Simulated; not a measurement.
A user runs the unnamed code on Mo (Im-3m, 1 atom in the cell) and asks whether the run is sound. The aim is a self-consistent single point with DFT, PBE, plane waves, PAW files.

Cell that was meant: a = 2.7844 Å, b = 2.7844 Å, c = 2.7844 Å, α = 109.47°, β = 109.47°, γ = 109.47°.

Part of the input:

Input for the unnamed code:
```yaml
  xc: pbe
  pseudopotentials: { paw: { folder: ./paw }, kind: paw }
scf:
  occupations: { method: fixed }
output:
  forces: true
  eigenvalues: true
```

The program printed (abridged):

```
WARN basis.ecutwfc = 420 eV, the default
Pseudopotentials: kind: paw
Pseudopotential: Mo, paw, valence charge 14
   [... lines left out ...]
Bands: 11, of which v1, the nominal top of the filled ones, is band 7 counted from 1 (6 counted from 0)
Symmetry: 48 space group operations
Space group: Im-3m (ITA 229), of the structure as read, at distance tolerance 2.6e-5 Å
k-points: 220 of 6859
Initial density: superposition of atomic densities (chi_scale 0.1, normalization cell)
Initial wavefunctions: pseudopotential atomic-orbital guess
Eigensolver: davidson
Functional: x = pbe(κ = 0.804, μ = 0.2195149727645171), c = pbe(β = 0.06672455060314922)
SCF iter   1: F=—  HF=-4956.507697 eV  |F-HF|=—  |Δ(HF+E_count)|=         —  Δρ=1.08e-1  dr2=2.05e0  ethr=3.10e-3  ⟨swp⟩=4.0  Hψ=12660  notcnv=0  defer=317
all-band conjugate gradients solve this SCF's bands
   [... lines left out ...]
WARN: the bands overlap at the fill by count (7 filled at each k-point of a channel) …
SCF 1 converged in 6 iterations: F = -4955.787248 eV  dr2 = 5.86e-8
Free energy (F): -4955.787248 eV
Internal energy: -4955.787248 eV  (E = F + TS)
E sigma→0 (E₀):  -4955.787248 eV
Fermi energy:    23.037856 eV
--- Forces (eV/Å), atoms counted from 1 ---
  atom   1  Mo    -0.00000000     0.00000000    -0.00000000
--- Stress (GPa, compression-positive) ---
       -7.537388       0.000000       0.000000
        0.000000      -7.537388      -0.000000
       -0.000000      -0.000000      -7.537388
  P = ⅓ Tr σ = -7.5374 GPa (-75.374 kbar)
  The stress holds the Pulay correction. Without it, at fixed plane waves, as pw.x and ABINIT print it: P = -7.5764 GPa
```

Can these results be used? Check the input.

The run is not sound. The fault is fixed (insulator-type) occupations in a metal. A metal has bands that cross the Fermi level, so filling the same number of bands at every k-point puts electrons into the wrong states. To fix it, use a smearing (or tetrahedra) with enough empty bands. The run converged in 6 iterations without an error; against the sound input the free energy goes up by 240 meV/atom and the pressure goes from -11.90 to -7.54 GPa. The full log also holds (shortened here): “WARN: iter 1: σ=0 fill of 7 bands saw a band overlap (occupied 24.5481 eV > unoccupied 19.4943 eV) — on an unconverged iterate often a transient of an (band_overlap_at_count)”.

The sound input it was made from differs as follows (other fixes are possible):
```diff
-  occupations: { method: fixed }
+  occupations: { method: gaussian, width: 0.136 eV }
```

With that input, the run converged in 6 iterations: free energy E − TS (on the zero of these files) -4956.0273 eV; Fermi level (on the code's own zero) 19.62 eV; pressure -11.90 GPa (DFT, PBE, plane waves, PAW files).

On the sound input: the starting cell comes from a database of computed structures (which also holds hypothetical and non-ambient phases and stackings), without a prior relaxation at this level. Its lattice was rescaled by a random factor within 2.5 % of one. Spin polarisation is off. With a pressure of about -12 GPa the cell is away from its equilibrium volume at this level. The unnamed code's pressure includes its estimate of the finite-basis (Pulay) stress.
